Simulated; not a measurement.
## Volume per atom (Å³) in related cells

A. PbF2 (fluorite, Fm-3m)
B. PbF2 (Pnma)

Computed with an electronic-structure code (plane waves, PAW), the program's default PAW set. Each column's cells are at rest at that level. No structure search was made; lower ones may exist.

```json
[
 {"cell": "A", "PBE+D3(BJ)": "17.66", "r2SCAN+D4 (own geometry)": "17.51"},
 {"cell": "B", "PBE+D3(BJ)": "16.36", "r2SCAN+D4 (own geometry)": "15.80"}
]
```

With PBE+D3(BJ) the value of A exceeds that of B by 1.3 Å³. With r2SCAN+D4 (own geometry) the value of A exceeds that of B by 1.71 Å³.

The program is a quantum-chemistry and plane-wave code.
